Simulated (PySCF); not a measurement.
Gas-phase reaction: 2 CH4 + 3 C2H4 ⇌ 2 C4H10 (n-butane)

Computed with PySCF and rigid-rotor harmonic-oscillator thermochemistry at 1 bar. Table values come from the NASA 1993 polynomials. S°(298 K) at PBE0/def2-TZVP differs from the NASA 1993 table for C4H10 (n-butane) (-9 J/mol/K); whether the harmonic model or the table's entry is off was not settled. † marks an energy on the PBE0/def2-TZVP geometry and frequencies; other levels use their own. MP2 freezes the core. 6-31G* has spherical d functions here. All species are closed-shell singlets. MP2 isn't extrapolated to the basis-set limit; its ΔH°(298 K) is -320.9 kJ in def2-SVP and -291.8 kJ in def2-TZVPP. The harmonic model lacks anharmonicity and excited electronic states, which grow with temperature; levels with a mode under 35 cm⁻¹ are left out. Internal rotation in C4H10 (n-butane) is treated as a harmonic vibration of one conformer, which makes the entropy rough.

log10 K (1 bar standard state):

```json
[
 {"T (K)": "500", "table": "5.7", "HF/6-31G*": "3.5", "M06-2X/def2-TZVP†": "6.6", "MP2/def2-SVP†": "11.1", "PBE/def2-SVP": "9.9"},
 {"T (K)": "1000", "table": "-7.5", "HF/6-31G*": "-9.4", "M06-2X/def2-TZVP†": "-7.7", "MP2/def2-SVP†": "-5.5", "PBE/def2-SVP": "-6.1"},
 {"T (K)": "1600", "table": "-12.3", "HF/6-31G*": "-13.9", "M06-2X/def2-TZVP†": "-12.7", "MP2/def2-SVP†": "-11.3", "PBE/def2-SVP": "-11.7"},
 {"T (K)": "2000", "table": "-13.7", "HF/6-31G*": "-15.2", "M06-2X/def2-TZVP†": "-14.2", "MP2/def2-SVP†": "-13.0", "PBE/def2-SVP": "-13.4"},
 {"T (K)": "2500", "table": "-14.9", "HF/6-31G*": "-16.2", "M06-2X/def2-TZVP†": "-15.2", "MP2/def2-SVP†": "-14.3", "PBE/def2-SVP": "-14.6"}
]
```
Ten kJ in ΔG° is worth 1.04 decades in K at 500 K and 0.21 at 2500 K.
